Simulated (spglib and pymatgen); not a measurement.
Total pair distribution g(r) of the ideal crystal, all pairs weighted alike, broadened by a Gaussian of σ = 0.08 Å:

(r (Å), g(r)): (2.0, 0.00); (2.1, 0.15); (2.2, 1.54); (2.3, 3.90); (2.4, 2.46); (2.5, 0.56); (2.6, 0.12); (2.7, 0.16); (2.8, 0.77); (2.9, 1.36); (3.0, 1.44); (3.1, 1.65); (3.2, 1.10); (3.3, 0.61); (3.4, 0.51); (3.5, 1.22); (3.6, 1.72); (3.7, 1.11); (3.8, 0.71); (3.9, 1.35); (4.0, 1.42); (4.1, 0.73); (4.2, 0.68); (4.3, 0.51); (4.4, 0.57); (4.5, 1.45); (4.6, 1.84); (4.7, 1.19); (4.8, 1.01); (4.9, 1.22); (5.0, 0.71); (5.1, 0.38); (5.2, 0.72); (5.3, 1.26); (5.4, 0.76); (5.5, 0.31); (5.6, 0.46); (5.7, 0.91); (5.8, 1.07); (5.9, 0.90); (6.0, 1.06)

Which structure gives this pair distribution?
(A) Sm4Se3O4, Amm2 (No. 38), a = 8.3919 Å, b = 3.9517 Å, c = 12.7517 Å, α = β = γ = 90.00°
(B) SmTlSe2, R-3m, hexagonal axes (No. 166), a = b = 4.2579 Å, c = 23.1654 Å, α = β = 90.00°, γ = 120.00°
(C) NaSmSe2, R-3m, hexagonal axes (No. 166), a = b = 4.2107 Å, c = 20.8051 Å, α = β = 90.00°, γ = 120.00°
(D) SmAgO2, R-3m, hexagonal axes (No. 166), a = b = 3.6337 Å, c = 18.6121 Å, α = β = 90.00°, γ = 120.00°

A, Sm4Se3O4, Amm2 (No. 38), a = 8.3919 Å, b = 3.9517 Å, c = 12.7517 Å, α = β = γ = 90.00°

Other candidates: SmAgO2, DFT-relaxed, Materials Project mp-753226; NaSmSe2, DFT-relaxed, Materials Project mp-999450; SmTlSe2, DFT-relaxed, Materials Project mp-999137.

Structure: Materials Project mp-550117, relaxed with DFT. By spglib and pymatgen, symprec 0.01 Å.
